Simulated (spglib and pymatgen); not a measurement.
TbBe13: a form to analyse

Space group Fm-3c (No. 226); a = 10.214 Å, b = 10.214 Å, c = 10.214 Å, α = 90.00°, β = 90.00°, γ = 90.00°

| atom | site | symmetry | x | y | z |
|---|---|---|---|---|---|
| Tb | 8a | 432 | 0.2500 | 0.2500 | 0.2500 |
| Be | 8b | m-3. | 0.0000 | 0.0000 | 0.0000 |
| Be | 96i | m.. | 0.0000 | 0.1761 | 0.1136 |

Primitive lattice vectors (Å):
```
0.0000  5.1070  5.1070
5.1070  0.0000  5.1070
5.1070  5.1070  0.0000
```

Compute the reciprocal basis b1, b2, b3 (a_i·b_j = 2π δ_ij).

rows in 1/Å:
```
-0.6151   0.6151   0.6151
 0.6151  -0.6151   0.6151
 0.6151   0.6151  -0.6151
```

Zone volume 0.9311 Å⁻³.

Reduce the Γ-centred 8×8×8 Monkhorst–Pack mesh by symmetry and time reversal: how many points are left?

29 of 512.

Coordinates from mp-12615 of the Materials Project (computed, not measured). Worked out with spglib and pymatgen to 0.01 Å.
